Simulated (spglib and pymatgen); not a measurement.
Simulated powder pattern, Fe Kα, λ = 1.93735 Å (kinematic, ideal powder, no thermal factors, no anomalous dispersion; the 14 strongest lines at most, above 1 %, up to 2θ = 90°):

```tsv
2θ (°)	I/Imax (%)
14.05	56
15.08	27
28.22	31
28.32	24
29.36	57
30.67	41
32.37	34
36.84	100
37.46	27
40.98	42
41.93	54
43.50	25
47.11	41
55.64	29
```

Problem. Which structure gives this pattern?
A. RbSrCl3, R-3, hexagonal axes (No. 148), a = b = 7.6748 Å, c = 21.4191 Å, α = β = 90.00°, γ = 120.00°
B. Rb3PbCl5, Pnma (No. 62), a = 8.7303 Å, b = 15.8393 Å, c = 8.3461 Å, α = β = γ = 90.00°
C. CsPbCl3, R32, hexagonal axes (No. 155), a = b = 8.0063 Å, c = 9.8867 Å, α = β = 90.00°, γ = 120.00°
D. RbSrCl3, P4/mbm (No. 127), a = b = 7.7344 Å, c = 5.7158 Å, α = β = γ = 90.00°

Solution. B, Rb3PbCl5, Pnma (No. 62), a = 8.7303 Å, b = 15.8393 Å, c = 8.3461 Å, α = β = γ = 90.00°

Other candidates: RbSrCl3, DFT-relaxed, Materials Project mp-1209111; RbSrCl3, DFT-relaxed, Materials Project mp-998755; CsPbCl3, DFT-relaxed, Materials Project mp-675022.

Structure: Materials Project mp-29883, relaxed with DFT. By spglib and pymatgen, symprec 0.01 Å.
